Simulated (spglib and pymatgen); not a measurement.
SmB2Rh2C: a form to analyse

Space group I4/mmm (No. 139); a = b = 3.8527 Å, c = 10.2728 Å, α = β = γ = 90.00°

```csv
atom,site,symmetry,x,y,z
Sm,2a,4/mmm,0.0000,0.0000,0.0000
B,4e,4mm,0.0000,0.0000,0.3542
Rh,4d,-4m2,0.0000,0.5000,0.2500
C,2b,4/mmm,0.0000,0.0000,0.5000
```

Task: List the strongest reflections for Cu Kα radiation (λ = 1.54184 Å).

Result: Simulated powder pattern, Cu Kα, λ = 1.54184 Å (kinematic, ideal powder, no thermal factors, no anomalous dispersion; the 30 strongest lines at most, above 1 %, up to 2θ = 90°):

```json
[
 {"2θ (°)": "17.26", "d (Å)": "5.136", "I/Imax (%)": "4.5", "hkl": "(002)"},
 {"2θ (°)": "24.68", "d (Å)": "3.607", "I/Imax (%)": "34", "hkl": "(101)"},
 {"2θ (°)": "34.94", "d (Å)": "2.568", "I/Imax (%)": "29", "hkl": "(004)"},
 {"2θ (°)": "35.06", "d (Å)": "2.559", "I/Imax (%)": "21", "hkl": "(103)"},
 {"2θ (°)": "37.36", "d (Å)": "2.407", "I/Imax (%)": "100", "hkl": "(112)"},
 {"2θ (°)": "47.18", "d (Å)": "1.926", "I/Imax (%)": "28", "hkl": "(200)"},
 {"2θ (°)": "48.73", "d (Å)": "1.869", "I/Imax (%)": "1.3", "hkl": "(114)"},
 {"2θ (°)": "50.33", "d (Å)": "1.813", "I/Imax (%)": "6.4", "hkl": "(105)"},
 {"2θ (°)": "53.96", "d (Å)": "1.699", "I/Imax (%)": "9.0", "hkl": "(211)"},
 {"2θ (°)": "60.04", "d (Å)": "1.541", "I/Imax (%)": "23", "hkl": "(204)"},
 {"2θ (°)": "60.12", "d (Å)": "1.539", "I/Imax (%)": "8.6", "hkl": "(213)"},
 {"2θ (°)": "64.26", "d (Å)": "1.450", "I/Imax (%)": "21", "hkl": "(116)"},
 {"2θ (°)": "68.41", "d (Å)": "1.371", "I/Imax (%)": "2.1", "hkl": "(107)"},
 {"2θ (°)": "68.94", "d (Å)": "1.362", "I/Imax (%)": "8.5", "hkl": "(220)"},
 {"2θ (°)": "71.46", "d (Å)": "1.320", "I/Imax (%)": "4.5", "hkl": "(215)"},
 {"2θ (°)": "73.79", "d (Å)": "1.284", "I/Imax (%)": "3.4", "hkl": "(008)"},
 {"2θ (°)": "74.45", "d (Å)": "1.274", "I/Imax (%)": "1.7", "hkl": "(301)"},
 {"2θ (°)": "79.68", "d (Å)": "1.203", "I/Imax (%)": "10.0", "hkl": "(224)"},
 {"2θ (°)": "79.75", "d (Å)": "1.202", "I/Imax (%)": "1.9", "hkl": "(303)"},
 {"2θ (°)": "81.13", "d (Å)": "1.185", "I/Imax (%)": "20", "hkl": "(312)"},
 {"2θ (°)": "87.27", "d (Å)": "1.117", "I/Imax (%)": "2.2", "hkl": "(217)"},
 {"2θ (°)": "89.57", "d (Å)": "1.094", "I/Imax (%)": "1.4", "hkl": "(109)"}
]
```

Structure: Materials Project mp-567077, relaxed with DFT. Worked out with spglib and pymatgen to 0.01 Å.
